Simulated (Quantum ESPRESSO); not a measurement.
Rb$_{2}$LiYBr$_{6}$, space group Fm-3m (No. 225):

```xyz
10
Lattice="0.0000 5.5504 5.5504 5.5504 0.0000 5.5504 5.5504 5.5504 0.0000" Properties=species:S:1:pos:R:3 pbc="T T T"
Rb     8.3255     8.3255     8.3255
Rb     2.7752     2.7752     2.7752
Li     5.5504     5.5504     5.5504
Y      0.0000     0.0000     0.0000
Br     2.8355     5.5504     5.5504
Br     8.2652     5.5504     5.5504
Br     5.5504     2.8355     5.5504
Br     5.5504     8.2652     5.5504
Br     5.5504     5.5504     2.8355
Br     5.5504     5.5504     8.2652
```
The cell was made here from a computed Materials Project entry: Br5 and its equivalents moved by 0.04 Å along (1.00, 0.00, 0.00), space group kept. The parent is Rb2LiYBr6 in Fm-3m; whether this form has been observed was not checked. Stability against distortions was not tested. The run has no spin polarisation.

```tsv
site	Wyckoff letter	site symmetry
Rb	c	-43m
Li	b	m-3m
Y	a	m-3m
Br	e	4mm
```

Cores are frozen. Against all-electron runs on small test molecules, this scheme's |Vzz| missed by −5 % on Br.

Question: Where does symmetry force the field gradient to vanish or to be axial, and what does the PAW reconstruction of the field gradient on a scalar-relativistic PBE ground state (a modified build of Quantum ESPRESSO, JTH datasets) give?

Answer: 
```csv
site,by symmetry,Vzz (a.u.),η_Q
Rb,vanishes (cubic site),0,–
Li,vanishes (cubic site),0,–
Y,vanishes (cubic site),0,–
Br,"axial, η = 0 (an axis of order 3 or more)",1.218,0.00
```
